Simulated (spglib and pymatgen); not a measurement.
Space group I4/mmm (No. 139); a = 3.240 Å, b = 3.240 Å, c = 10.080 Å, α = 90.00°, β = 90.00°, γ = 90.00°

| atom | site | symmetry | x | y | z |
|---|---|---|---|---|---|
| Mg | 4e | 4mm | 0.0000 | 0.0000 | 0.3528 |
| Pd | 2a | 4/mmm | 0.0000 | 0.0000 | 0.0000 |

In the conventional cell, repeated periodically, the Pd atom at (0.0000, 0.0000, 0.0000) of the first cell is removed; no atom relaxes.

Problem. Which space group has the crystal after this change?

Solution. Tetragonal, point group 4/mmm (order 16, from 16), Pearson symbol tP5. (No energy is implied.) Sites in one of the equivalent settings:

Space group P4/mmm (No. 123); a = b = 3.240 Å, c = 10.080 Å, α = β = γ = 90.00°

```
atom  site  symmetry       x       y       z
----  ----  --------  ------  ------  ------
Mg      2h       4mm  0.5000  0.5000  0.1472
Mg      2g       4mm  0.0000  0.0000  0.3528
Pd      1d     4/mmm  0.5000  0.5000  0.5000
```

Coordinates from mp-1185771 of the Materials Project (computed, not measured). Worked out with spglib and pymatgen to 0.01 Å.
